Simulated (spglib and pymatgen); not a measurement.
# LiPrGe$_{2}$ in Pnma

Space group Pnma (No. 62); a = 7.8621 Å, b = 3.9672 Å, c = 10.7412 Å, α = 90.00°, β = 90.00°, γ = 90.00°

| atom | site | symmetry | x | y | z |
|---|---|---|---|---|---|
| Li | 4c | .m. | 0.0083 | 0.7500 | 0.1101 |
| Pr | 4c | .m. | 0.1393 | 0.2500 | 0.3651 |
| Ge | 4c | .m. | 0.2208 | 0.2500 | 0.0690 |
| Ge | 4c | .m. | 0.1578 | 0.2500 | 0.6828 |

Q: Expand the sites to the full conventional cell.

A: 16 atoms, in fractional coordinates:

```json
[
 {"atom": "Li", "x": "0.0083", "y": "0.7500", "z": "0.1101"},
 {"atom": "Li", "x": "0.4917", "y": "0.2500", "z": "0.6101"},
 {"atom": "Li", "x": "0.5083", "y": "0.7500", "z": "0.3899"},
 {"atom": "Li", "x": "0.9917", "y": "0.2500", "z": "0.8899"},
 {"atom": "Pr", "x": "0.1393", "y": "0.2500", "z": "0.3651"},
 {"atom": "Pr", "x": "0.3607", "y": "0.7500", "z": "0.8651"},
 {"atom": "Pr", "x": "0.6393", "y": "0.2500", "z": "0.1349"},
 {"atom": "Pr", "x": "0.8607", "y": "0.7500", "z": "0.6349"},
 {"atom": "Ge", "x": "0.2208", "y": "0.2500", "z": "0.0690"},
 {"atom": "Ge", "x": "0.2792", "y": "0.7500", "z": "0.5690"},
 {"atom": "Ge", "x": "0.7208", "y": "0.2500", "z": "0.4310"},
 {"atom": "Ge", "x": "0.7792", "y": "0.7500", "z": "0.9310"},
 {"atom": "Ge", "x": "0.1578", "y": "0.2500", "z": "0.6828"},
 {"atom": "Ge", "x": "0.3422", "y": "0.7500", "z": "0.1828"},
 {"atom": "Ge", "x": "0.6578", "y": "0.2500", "z": "0.8172"},
 {"atom": "Ge", "x": "0.8422", "y": "0.7500", "z": "0.3172"}
]
```

The structure is the DFT-relaxed one (GGA, GGA+U or r2SCAN) of Materials Project entry mp-865658. Worked out with spglib and pymatgen to 0.01 Å.
